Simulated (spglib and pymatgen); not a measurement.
**K2RbTbV2O8: a form to analyse**

```
CELL_PARAMETERS angstrom
      6.04626     0.00000     0.00000
     -3.02313     5.23621     0.00000
      0.00000     0.00000     7.81290
ATOMIC_POSITIONS crystal
  K  0.66667 0.33333 0.80223
  K  0.33333 0.66667 0.19777
  Rb 0.00000 0.00000 0.50000
  Tb 0.00000 0.00000 0.00000
  V  0.66667 0.33333 0.25114
  V  0.33333 0.66667 0.74886
  O  0.82497 0.17503 0.17277
  O  0.17503 0.82497 0.82723
  O  0.82497 0.64994 0.17277
  O  0.17503 0.35006 0.82723
  O  0.35006 0.17503 0.17277
  O  0.64994 0.82497 0.82723
  O  0.33333 0.66667 0.53328
  O  0.66667 0.33333 0.46672
```

Q: What is the symmetry of this crystal? Give space group, standard cell and sites.

A: Trigonal, point group -3m, Pearson symbol hP14; the primitive cell holds 14 atoms. Sites, in one of the equivalent choices of origin:

Space group P-3m1 (No. 164); a = b = 6.046 Å, c = 7.813 Å, α = β = 90.00°, γ = 120.00°

| atom | site | symmetry | x | y | z |
|---|---|---|---|---|---|
| K | 2d | 3m. | 0.3333 | 0.6667 | 0.1978 |
| Rb | 1b | -3m. | 0.0000 | 0.0000 | 0.5000 |
| Tb | 1a | -3m. | 0.0000 | 0.0000 | 0.0000 |
| V | 2d | 3m. | 0.6667 | 0.3333 | 0.2511 |
| O | 6i | .m. | 0.3501 | 0.1750 | 0.1728 |
| O | 2d | 3m. | 0.6667 | 0.3333 | 0.4667 |

Coordinates from mp-19428 of the Materials Project (computed, not measured). Analysis: spglib and pymatgen, 0.01 Å.
